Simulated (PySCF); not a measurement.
Gas-phase reaction: 3 BH2Cl = BCl + 2 Cl + 2 BH3

Energies from PySCF, thermal terms from the rigid-rotor harmonic-oscillator model, ideal gas at 1 bar. † marks an energy on the PBE0/def2-TZVP geometry and frequencies. MP2 freezes the core. Open shells (unrestricted): Cl (multiplicity 2); the rest are closed-shell singlets. Spin-orbit splitting is ignored; it lowers the true energy and changes the entropy of Cl. BH2Cl: computed as isolated molecules; such fragments, hydroxides, amides, oligomers or adducts are transient or little studied in the gas. MP2 isn't extrapolated to the basis-set limit.

PBE0/def2-SVP† gives ΔH°(298 K) = 914 kJ.

**Question.** What do MP2/def2-TZVPP†, HF/def2-TZVP†, M06-2X/def2-TZVP† give?

**Answer.** MP2/def2-TZVPP†: 900 kJ; HF/def2-TZVP†: 689 kJ; M06-2X/def2-TZVP†: 884 kJ. For scale, ΔH°(298 K) is 914 kJ at this level, 879 kJ at ωB97M-V/def2-TZVP†, and runs from 689 to 1035 kJ over the 20 levels computed.
